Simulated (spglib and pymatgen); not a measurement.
Simulated powder pattern, Co Kα, λ = 1.79026 Å (kinematic, ideal powder, no thermal factors, no anomalous dispersion; the 14 strongest lines at most, above 1 %, up to 2θ = 90°):

| 2θ (°) | I/Imax (%) |
|---|---|
| 20.41 | 46 |
| 33.19 | 20 |
| 39.00 | 6.4 |
| 39.28 | 100 |
| 41.51 | 16 |
| 47.64 | 36 |
| 52.34 | 17 |
| 54.14 | 23 |
| 65.00 | 19 |
| 69.66 | 12 |
| 73.45 | 6.8 |
| 74.23 | 15 |
| 83.01 | 26 |
| 84.47 | 9.6 |

Pick the candidate that matches the pattern.
A) SrIn3Au, I4mm (No. 107), a = b = 4.6002 Å, c = 12.5025 Å, α = β = γ = 90.00°
B) Sr(SiAu)2, I4/mmm (No. 139), a = b = 4.4328 Å, c = 10.1042 Å, α = β = γ = 90.00°
C) Sr(CoSi)2, I4/mmm (No. 139), a = b = 3.9057 Å, c = 10.8688 Å, α = β = γ = 90.00°
D) SrGaSi, P-6m2 (No. 187), a = b = 4.1796 Å, c = 4.7358 Å, α = β = 90.00°, γ = 120.00°

B, Sr(SiAu)2, I4/mmm (No. 139), a = b = 4.4328 Å, c = 10.1042 Å, α = β = γ = 90.00°

Other candidates: SrIn3Au, DFT-relaxed, Materials Project mp-1218236; Sr(CoSi)2, DFT-relaxed, Materials Project mp-1069057; SrGaSi, DFT-relaxed, Materials Project mp-1218262.

Structure: Materials Project mp-7365, relaxed with DFT. (spglib and pymatgen; tolerance 0.01 Å.)
